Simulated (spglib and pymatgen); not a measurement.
NaLa2IrO6: monoclinic, a = 5.6311 Å, b = 6.0209 Å, c = 9.8204 Å, α = 90.00°, β = 124.28°, γ = 90.00°.

Task: Give the spacings of the planes (2 -1 3) and (012) and the angle between them.

Result: d(2 -1 3) = 1.376 Å, d(012) = 3.364 Å, angle between normals 55.2°; both lie in the zone [-5 -4 2].

Task: Compute d for (-1 0 3) and (223) and their interplanar angle.

Result: d(-1 0 3) = 3.273 Å, d(223) = 1.279 Å, angle between normals 68.1°; both lie in the zone [-6 9 -2].

Task: Compute d for (311) and (-1 0 2) and their interplanar angle.

Result: d(311) = 1.351 Å, d(-1 0 2) = 4.600 Å, angle between normals 102.1°; both lie in the zone [2 -7 1].

The structure is the DFT-relaxed one (GGA, GGA+U or r2SCAN) of Materials Project entry mp-11914. By spglib and pymatgen, symprec 0.01 Å.
